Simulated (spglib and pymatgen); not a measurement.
**TbB2Ru: a form to analyse**

```cif
data_B8Ru4Tb4
_chemical_formula_sum 'Tb4 B8 Ru4'
_space_group_name_H-M_alt 'Pnma'
_space_group_IT_number 62
_space_group_name_Hall '-P 2ac 2n'
_cell_length_a 5.90615
_cell_length_b 5.32025
_cell_length_c 6.36432
_cell_angle_alpha 90.000
_cell_angle_beta 90.000
_cell_angle_gamma 90.000
loop_
_atom_site_label
_atom_site_type_symbol
_atom_site_symmetry_multiplicity
_atom_site_Wyckoff_symbol
_atom_site_fract_x
_atom_site_fract_y
_atom_site_fract_z
_atom_site_occupancy
Tb1 Tb 4 c 0.00924 0.25000 0.66257 1
B1 B 8 d 0.37027 0.08463 0.46009 1
Ru1 Ru 4 c 0.18203 0.25000 0.18195 1
```

List the strongest reflections for Cu Kα radiation (λ = 1.54184 Å).

Simulated powder pattern, Cu Kα, λ = 1.54184 Å (kinematic, ideal powder, no thermal factors, no anomalous dispersion; the 30 strongest lines at most, above 1 %, up to 2θ = 90°):

```json
[
 {"2θ (°)": "20.52", "d (Å)": "4.329", "I/Imax (%)": "15", "hkl": "(101)"},
 {"2θ (°)": "21.77", "d (Å)": "4.082", "I/Imax (%)": "6.8", "hkl": "(011)"},
 {"2θ (°)": "26.54", "d (Å)": "3.358", "I/Imax (%)": "5.1", "hkl": "(111)"},
 {"2θ (°)": "28.04", "d (Å)": "3.182", "I/Imax (%)": "22", "hkl": "(002)"},
 {"2θ (°)": "30.27", "d (Å)": "2.953", "I/Imax (%)": "8.9", "hkl": "(200)"},
 {"2θ (°)": "31.95", "d (Å)": "2.801", "I/Imax (%)": "11", "hkl": "(102)"},
 {"2θ (°)": "33.69", "d (Å)": "2.660", "I/Imax (%)": "56", "hkl": "(020)"},
 {"2θ (°)": "34.74", "d (Å)": "2.582", "I/Imax (%)": "12", "hkl": "(210)"},
 {"2θ (°)": "36.24", "d (Å)": "2.479", "I/Imax (%)": "89", "hkl": "(112)"},
 {"2θ (°)": "37.59", "d (Å)": "2.393", "I/Imax (%)": "100", "hkl": "(211)"},
 {"2θ (°)": "39.77", "d (Å)": "2.266", "I/Imax (%)": "11", "hkl": "(121)"},
 {"2θ (°)": "44.39", "d (Å)": "2.041", "I/Imax (%)": "17", "hkl": "(022)"},
 {"2θ (°)": "45.23", "d (Å)": "2.005", "I/Imax (%)": "6.5", "hkl": "(212)"},
 {"2θ (°)": "45.43", "d (Å)": "1.997", "I/Imax (%)": "12", "hkl": "(103)"},
 {"2θ (°)": "45.92", "d (Å)": "1.976", "I/Imax (%)": "6.2", "hkl": "(220)"},
 {"2θ (°)": "47.11", "d (Å)": "1.929", "I/Imax (%)": "8.8", "hkl": "(122)"},
 {"2θ (°)": "48.40", "d (Å)": "1.881", "I/Imax (%)": "11", "hkl": "(301)"},
 {"2θ (°)": "48.71", "d (Å)": "1.869", "I/Imax (%)": "8.5", "hkl": "(113)"},
 {"2θ (°)": "57.73", "d (Å)": "1.597", "I/Imax (%)": "9.9", "hkl": "(123)"},
 {"2θ (°)": "60.26", "d (Å)": "1.536", "I/Imax (%)": "8.9", "hkl": "(321)"},
 {"2θ (°)": "61.93", "d (Å)": "1.498", "I/Imax (%)": "17", "hkl": "(132)"},
 {"2θ (°)": "62.84", "d (Å)": "1.479", "I/Imax (%)": "22", "hkl": "(231)"},
 {"2θ (°)": "62.97", "d (Å)": "1.476", "I/Imax (%)": "16", "hkl": "(114)"},
 {"2θ (°)": "64.58", "d (Å)": "1.443", "I/Imax (%)": "15", "hkl": "(303)"},
 {"2θ (°)": "67.45", "d (Å)": "1.388", "I/Imax (%)": "9.9", "hkl": "(411)"},
 {"2θ (°)": "70.85", "d (Å)": "1.330", "I/Imax (%)": "6.4", "hkl": "(040)"},
 {"2θ (°)": "74.86", "d (Å)": "1.268", "I/Imax (%)": "22", "hkl": "(323)"},
 {"2θ (°)": "75.08", "d (Å)": "1.265", "I/Imax (%)": "5.0", "hkl": "(421)"},
 {"2θ (°)": "83.20", "d (Å)": "1.161", "I/Imax (%)": "8.3", "hkl": "(134)"},
 {"2θ (°)": "84.95", "d (Å)": "1.142", "I/Imax (%)": "8.2", "hkl": "(215)"}
]
```

Coordinates from mp-1188601 of the Materials Project (computed, not measured). By spglib and pymatgen, symprec 0.01 Å.
